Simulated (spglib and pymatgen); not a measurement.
**Zr$_{9}$(CoP$_{2}$)$_{2}$ structure problem**

Space group P4/mbm (No. 127); a = 12.087 Å, b = 12.087 Å, c = 3.669 Å, α = 90.00°, β = 90.00°, γ = 90.00°

```tsv
atom	site	symmetry	x	y	z
Zr	8j	m..	0.1807	0.1041	0.5000
Zr	4h	m.2m	0.1214	0.3786	0.5000
Zr	2a	4/m..	0.0000	0.0000	0.0000
Zr	4g	m.2m	0.4028	0.0972	0.0000
Co	4g	m.2m	0.2499	0.2501	0.0000
P	8i	m..	0.0570	0.2250	0.0000
```

Problem. Which lines does a powder of this crystal give with Mo Kα radiation (λ = 0.71073 Å)?

Solution. Simulated powder pattern, Mo Kα, λ = 0.71073 Å (kinematic, ideal powder, no thermal factors, no anomalous dispersion; the 30 strongest lines at most, above 1 %, up to 2θ = 45°):

| 2θ (°) | d (Å) | I/Imax (%) | hkl |
|---|---|---|---|
| 13.45 | 3.036 | 8.1 | (211) |
| 13.51 | 3.022 | 8.4 | (400) |
| 13.92 | 2.932 | 8.5 | (410) |
| 14.67 | 2.784 | 11 | (221) |
| 15.43 | 2.647 | 16 | (311) |
| 16.51 | 2.475 | 100 | (321) |
| 16.91 | 2.417 | 12 | (430) |
| 17.24 | 2.371 | 29 | (510) |
| 17.53 | 2.332 | 38 | (401) |
| 17.85 | 2.290 | 9.8 | (411) |
| 19.15 | 2.137 | 19 | (440) |
| 21.43 | 1.911 | 7.2 | (620) |
| 22.34 | 1.834 | 22 | (002) |
| 24.00 | 1.709 | 8.5 | (550) |
| 24.72 | 1.660 | 6.5 | (720) |
| 26.52 | 1.549 | 8.0 | (551)+(711) |
| 27.18 | 1.513 | 30 | (721) |
| 27.42 | 1.499 | 5.0 | (810)+(740) |
| 28.15 | 1.461 | 5.4 | (432) |
| 28.36 | 1.451 | 14 | (512) |
| 29.59 | 1.392 | 11 | (442) |
| 31.04 | 1.328 | 10 | (661) |
| 33.02 | 1.251 | 6.4 | (552) |
| 33.46 | 1.235 | 4.6 | (761)+(921) |
| 33.56 | 1.231 | 5.0 | (722) |
| 35.24 | 1.174 | 5.8 | (950) |
| 36.04 | 1.149 | 10 | (323) |
| 36.73 | 1.128 | 5.6 | (10 2 1) |
| 42.12 | 0.989 | 6.5 | (952) |
| 42.31 | 0.985 | 7.3 | (723) |

The structure is the DFT-relaxed one (GGA, GGA+U or r2SCAN) of Materials Project entry mp-1207414. By spglib and pymatgen, symprec 0.01 Å.
